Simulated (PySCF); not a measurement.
The numbers are results of PBE-D3(BJ)/def2-TZVP // PBE0-D3(BJ)/def2-TZVP (PySCF 2.14.0), not measurements. All species are isolated molecules in the gas phase. One relaxed conformer stands for a flexible species; it need not be the lowest. Excitations are Tamm–Dancoff values on a coarser integration grid. The basis has no diffuse functions, so Rydberg states are missing or too high.

Reference species (SMILES): `C=C=C` (neutral, multiplicity 1).

```json
{
  "HOMO": "-6.55 eV",
  "S1 excitation (TDA)": "5.86 eV",
  "HOMO–LUMO gap": "5.85 eV"
}
```

After one change: the HOMO falls by 0.15 eV; the S1 excitation (TDA) falls by 1.96 eV; the HOMO–LUMO gap decreases by 2.04 eV.

Question: Which change was made? The new species is one of these.
(A) `C=C=CC=C`
(B) `BC=C=C`
(C) `[C-]#[N+]C=C=C`
(D) `C=C=[CH][GeH3]`

Answer: B, `BC=C=C`
